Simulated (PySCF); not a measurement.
Gas-phase reaction: Al + N + H2 + Cl2 → AlCl2NH2

Method: PySCF energies plus ideal-gas RRHO corrections (1 bar). † marks an energy on the PBE0/def2-TZVP geometry and frequencies; other levels use their own. MP2 freezes the core. 6-31G* has spherical d functions here. Open shells (unrestricted): Al (multiplicity 2), N (multiplicity 4); the rest are closed-shell singlets. Spin-orbit splitting is ignored; it lowers the true energy and changes the entropy of Al. B3LYP is the form with VWN-RPA correlation. AlCl2NH2: computed as isolated molecules; such fragments, hydroxides, amides, oligomers or adducts are transient or little studied in the gas. MP2 isn't extrapolated to the basis-set limit.

```tsv
level	ΔH°(298 K), kJ
B3LYP/6-31G*	…
HF/def2-TZVP†	-1008
M06-2X/def2-TZVP†	-1302
MP2/def2-SVP†	…
PBE0/def2-QZVP†	…
r2SCAN/def2-TZVP†	-1303
```

Q: Complete the blanks.

A: 
- B3LYP/6-31G*, ΔH°(298 K), kJ: -1237
- MP2/def2-SVP†, ΔH°(298 K), kJ: -1291
- PBE0/def2-QZVP†, ΔH°(298 K), kJ: -1291
